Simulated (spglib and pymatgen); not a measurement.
Space group I4/mcm (No. 140); a = b = 7.7628 Å, c = 14.4358 Å, α = β = γ = 90.00°

```json
[
 {"atom": "Sm", "site": "4c", "symmetry": "4/m..", "x": "0.0000", "y": "0.0000", "z": "0.0000"},
 {"atom": "Sm", "site": "16l", "symmetry": "..m", "x": "0.1731", "y": "0.3269", "z": "0.1481"},
 {"atom": "Ga", "site": "4a", "symmetry": "422", "x": "0.0000", "y": "0.0000", "z": "0.2500"},
 {"atom": "Ga", "site": "8h", "symmetry": "m.2m", "x": "0.3821", "y": "0.1179", "z": "0.0000"}
]
```

### Question
What layers does a cut along (100) meet, and what is the surface unit cell?

### Answer
Surface mesh 7.763 Å × 14.436 Å, angle 90.0°, area 112.06 Å². The stacking repeats (up to a lateral shift) every 3.881 Å. Layers (atoms within 0.1 Å grouped), per mesh:

```csv
layer,height (Å),atoms,gap to next (Å)
1,0.00,Sm4,0.43
2,0.43,Ga2,0.92
3,1.34,Ga2 Sm2,0.92
4,2.26,Ga2,0.43
5,2.69,Sm4,1.19
```

Structure: Materials Project mp-1105942, relaxed with DFT. (spglib and pymatgen; tolerance 0.01 Å.)
